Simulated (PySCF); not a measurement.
Gas-phase reaction: 2 HBO2 + 4 H ⇌ B2H6 + 2 O2

Method: PySCF energies plus ideal-gas RRHO corrections (1 bar). † marks an energy on the PBE0/def2-TZVP geometry and frequencies; other levels use their own. CCSD(T) freezes the core. 6-31G* has spherical d functions here. Open shells (unrestricted): H (multiplicity 2), O2 (multiplicity 3); the rest are closed-shell singlets. B3LYP is the form with VWN-RPA correlation. CCSD(T) isn't extrapolated to the basis-set limit; its ΔH°(298 K) is 272.0 kJ in def2-SVP and 240.8 kJ in def2-TZVPP. The harmonic model lacks anharmonicity and excited electronic states, which grow with temperature; levels with a mode under 35 cm⁻¹ are left out.

ΔH° and ΔS° at 298 K: B3LYP/6-31G* 142 kJ, -303 J/K; B3LYP/def2-TZVP† 202 kJ, -302 J/K; CCSD(T)/def2-TZVPP† 241 kJ, -302 J/K.

Question: With the heat capacities included, give log10 K (1 bar) at 800, 1400, 1600, 1800, 2500 K from B3LYP/6-31G*, B3LYP/def2-TZVP†, CCSD(T)/def2-TZVPP†.

Answer: 
```json
[
 {"T (K)": "800", "B3LYP/6-31G*": "-26.2", "B3LYP/def2-TZVP†": "-30.0", "CCSD(T)/def2-TZVPP†": "-32.5"},
 {"T (K)": "1400", "B3LYP/6-31G*": "-23.0", "B3LYP/def2-TZVP†": "-25.1", "CCSD(T)/def2-TZVPP†": "-26.5"},
 {"T (K)": "1600", "B3LYP/6-31G*": "-22.5", "B3LYP/def2-TZVP†": "-24.3", "CCSD(T)/def2-TZVPP†": "-25.6"},
 {"T (K)": "1800", "B3LYP/6-31G*": "-22.1", "B3LYP/def2-TZVP†": "-23.7", "CCSD(T)/def2-TZVPP†": "-24.8"},
 {"T (K)": "2500", "B3LYP/6-31G*": "-21.2", "B3LYP/def2-TZVP†": "-22.3", "CCSD(T)/def2-TZVPP†": "-23.1"}
]
```
